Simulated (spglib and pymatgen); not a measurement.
Space group R3m, hexagonal axes (No. 160); a = b = 2.8914 Å, c = 15.8970 Å, α = β = 90.00°, γ = 120.00°

| atom | site | symmetry | x | y | z |
|---|---|---|---|---|---|
| Li | 3a | 3m | 0.0000 | 0.0000 | 0.4136 |
| Mo | 3a | 3m | 0.0000 | 0.0000 | 0.5859 |
| N | 3a | 3m | 0.0000 | 0.0000 | 0.8426 |
| N | 3a | 3m | 0.0000 | 0.0000 | 0.9966 |

**Question.** Do the factor-group analysis of the Γ-point phonons.

**Answer.** Point group 3m, 4 atoms in the primitive cell, 12 modes. Γ = 4A1 + 4E. Acoustic: A1 + E. IR active: 3A1 + 3E. Raman active: 3A1 + 3E. Silent: none. (Labels as in phonopy's character tables, standard setting.)

Coordinates from mp-1211056 of the Materials Project (computed, not measured). Analysis: spglib and pymatgen, 0.01 Å.
